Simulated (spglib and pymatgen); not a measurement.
**CoO: a form to analyse**

A powder of CoO is hexagonal.

Simulated powder pattern, Co Kα, λ = 1.79026 Å (kinematic, ideal powder, no thermal factors, no anomalous dispersion; the 18 strongest lines at most, above 1 %, up to 2θ = 90°):

```tsv
2θ (°)	I/Imax (%)
37.72	55
40.05	39
42.91	100
56.18	21
68.09	34
74.72	36
80.55	5.1
82.03	27
83.94	14
86.44	2.5
```

Assign Miller indices and find the cell.

Centring P, a = b = 3.1976 Å, c = 5.2287 Å, α = β = 90.00°, γ = 120.00°. Lines: 37.72° (1 0 -1 0), 40.05° (0002), 42.91° (1 0 -1 1), 56.18° (1 0 -1 2), 68.09° (1 1 -2 0), 74.72° (1 0 -1 3), 80.55° (2 0 -2 0), 82.03° (1 1 -2 2), 83.94° (2 0 -2 1), 86.44° (0004). The structure behind the pattern has space group P6₃mc (No. 186); the lines alone need not fix it.

Coordinates from mp-19128 of the Materials Project (computed, not measured). By spglib and pymatgen, symprec 0.01 Å.
